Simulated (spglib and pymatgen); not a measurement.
```cif
data_As8Fe3Ni
_chemical_formula_sum 'Fe3 Ni1 As8'
_space_group_name_H-M_alt 'P2/m'
_space_group_IT_number 10
_space_group_name_Hall '-P 2y'
_cell_length_a 5.19792
_cell_length_b 2.97924
_cell_length_c 11.87678
_cell_angle_alpha 90.000
_cell_angle_beta 90.072
_cell_angle_gamma 90.000
loop_
_atom_site_label
_atom_site_type_symbol
_atom_site_symmetry_multiplicity
_atom_site_Wyckoff_symbol
_atom_site_fract_x
_atom_site_fract_y
_atom_site_fract_z
_atom_site_occupancy
Fe1 Fe 2 n 0.50094 0.50000 0.25140 1
Fe2 Fe 1 a 0.00000 0.00000 0.00000 1
Ni1 Ni 1 c 0.00000 0.00000 0.50000 1
As1 As 2 n 0.31915 0.50000 0.06867 1
As2 As 2 n 0.32268 0.50000 0.56982 1
As3 As 2 m 0.81437 0.00000 0.18079 1
As4 As 2 m 0.18238 0.00000 0.31382 1
```

**Question.** Compute the powder pattern for neutron radiation (λ = 1.5401 Å).

**Answer.** Simulated powder pattern, neutron, λ = 1.5401 Å (kinematic, ideal powder, no thermal factors, coherent scattering alone; the 30 strongest lines at most, above 1 %, up to 2θ = 90°):

| 2θ (°) | d (Å) | I/Imax (%) | hkl |
|---|---|---|---|
| 22.69 | 3.914 | 18 | (-1 0 2) |
| 30.06 | 2.969 | 18 | (004) |
| 34.67 | 2.585 | 100 | (110) |
| 34.74 | 2.580 | 33 | (-1 0 4) |
| 34.78 | 2.577 | 28 | (104) |
| 37.91 | 2.371 | 28 | (-1 1 2) |
| 37.93 | 2.369 | 32 | (112) |
| 46.52 | 1.950 | 21 | (-1 1 4) |
| 46.55 | 1.949 | 20 | (114) |
| 48.90 | 1.860 | 58 | (-2 1 2) |
| 48.93 | 1.859 | 53 | (212) |
| 49.18 | 1.851 | 22 | (-1 0 6) |
| 49.22 | 1.849 | 26 | (106) |
| 55.14 | 1.664 | 33 | (-3 0 2) |
| 55.18 | 1.663 | 30 | (302) |
| 55.69 | 1.649 | 81 | (016) |
| 56.17 | 1.636 | 18 | (-2 1 4) |
| 56.23 | 1.634 | 18 | (214) |
| 62.25 | 1.490 | 42 | (020) |
| 70.35 | 1.337 | 19 | (314) |
| 73.30 | 1.290 | 19 | (-1 2 4) |
| 73.31 | 1.290 | 22 | (-2 0 8) |
| 73.41 | 1.288 | 19 | (208) |
| 83.15 | 1.160 | 21 | (-1 2 6) |
| 83.18 | 1.160 | 24 | (126) |
| 87.87 | 1.110 | 36 | (-3 2 2) |
| 87.90 | 1.109 | 33 | (322) |
| 88.26 | 1.106 | 17 | (-4 1 4) |
| 88.35 | 1.105 | 18 | (414) |
| 88.53 | 1.103 | 25 | (0 1 10) |

Coordinates from mp-1224768 of the Materials Project (computed, not measured). Worked out with spglib and pymatgen to 0.01 Å.
